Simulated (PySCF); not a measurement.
Gas-phase reaction: 2 HBNH + 6 F + H2 ⇌ 2 BF3.NH3

Energies from PySCF (xtb for GFN2), thermal terms from the rigid-rotor harmonic-oscillator model, ideal gas at 1 bar. † marks an energy on the PBE0/def2-TZVP geometry and frequencies; other levels use their own. 6-31G* has spherical d functions here. Open shells (unrestricted): F (multiplicity 2); the rest are closed-shell singlets. GFN2 has no spin-polarisation term. Spin-orbit splitting is ignored; it lowers the true energy and changes the entropy of F. B3LYP is the form with VWN-RPA correlation. Adducts (BF3.NH3) have no counterpoise correction, and HF, PBE, BLYP, B3LYP and PBE0 lack dispersion. HBNH, BF3.NH3: computed as isolated molecules; such fragments, hydroxides, amides, oligomers or adducts are transient or little studied in the gas.

B3LYP/6-31G* gives ΔH°(298 K) = -3068 kJ.

Problem. What do PBE0/def2-QZVP†, PBE0/def2-SVP†, GFN2-xTB give?

Solution. PBE0/def2-QZVP†: -3066 kJ; PBE0/def2-SVP†: -3144 kJ; GFN2-xTB: -2649 kJ. For scale, ΔH°(298 K) is -3068 kJ at this level, -3085 kJ at ωB97M-V/def2-TZVP†, and runs from -3697 to -2325 kJ over the 20 levels computed († marks an energy on the PBE0/def2-TZVP geometry).
